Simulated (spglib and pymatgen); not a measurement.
Space group Fd-3m, origin choice 1 (No. 227); a = b = c = 10.384 Å, α = β = γ = 90.00°

| atom | site | symmetry | x | y | z |
|---|---|---|---|---|---|
| Cd | 16d | .-3m | 0.6250 | 0.6250 | 0.6250 |
| Re | 16c | .-3m | 0.1250 | 0.1250 | 0.1250 |
| O | 8b | -43m | 0.5000 | 0.5000 | 0.5000 |
| O | 48f | 2.mm | 0.0000 | 0.0000 | 0.1893 |

Describe the stacking of atomic layers parallel to (111) and the surface mesh of an ideal cut.

Surface mesh 7.342 Å × 7.342 Å, angle 120.0°, area 46.69 Å². The stacking repeats (up to a lateral shift) every 5.995 Å. Layers (atoms within 0.1 Å grouped), per mesh:

| layer | height (Å) | atoms | gap to next (Å) |
|---|---|---|---|
| 1 | 0.00 | O3 | 0.39 |
| 2 | 0.39 | Cd Re3 | 0.39 |
| 3 | 0.77 | O3 | 1.50 |
| 4 | 2.27 | O3 | 0.36 |
| 5 | 2.63 | O | 0.75 |
| 6 | 3.38 | Re Cd3 | 0.75 |
| 7 | 4.13 | O | 0.36 |
| 8 | 4.50 | O3 | 1.50 |

Structure: Materials Project mp-16783, relaxed with DFT. (spglib and pymatgen; tolerance 0.01 Å.)
